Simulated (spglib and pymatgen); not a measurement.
Simulated powder pattern, Fe Kα, λ = 1.93735 Å (kinematic, ideal powder, no thermal factors, no anomalous dispersion; the 14 strongest lines at most, above 1 %, up to 2θ = 90°):

```csv
2θ (°),I/Imax (%)
8.81,5.7
17.68,100
35.79,6.0
39.95,11
39.97,21
41.34,11
41.35,21
46.53,11
46.56,22
50.17,32
59.00,6.9
59.04,14
64.15,9.5
71.63,10
```

Which structure gives this pattern?
(A) TaBe4Mo, P-3m1 (No. 164), a = b = 4.5355 Å, c = 7.3825 Å, α = β = 90.00°, γ = 120.00°
(B) MoSeS, P-3m1 (No. 164), a = b = 3.2502 Å, c = 35.5085 Å, α = β = 90.00°, γ = 120.00°
(C) Ta3MoS8, Cm (No. 8), a = 25.2927 Å, b = 3.3094 Å, c = 5.7354 Å, α = γ = 90.00°, β = 94.36°
(D) MoSeS, P3m1 (No. 156), a = b = 3.2498 Å, c = 22.1820 Å, α = β = 90.00°, γ = 120.00°

C, Ta3MoS8, Cm (No. 8), a = 25.2927 Å, b = 3.3094 Å, c = 5.7354 Å, α = γ = 90.00°, β = 94.36°

Other candidates: MoSeS, DFT-relaxed, Materials Project mp-1023953; MoSeS, DFT-relaxed, Materials Project mp-1026916; TaBe4Mo, DFT-relaxed, Materials Project mp-1217980.

Coordinates from mp-1218033 of the Materials Project (computed, not measured). (spglib and pymatgen; tolerance 0.01 Å.)
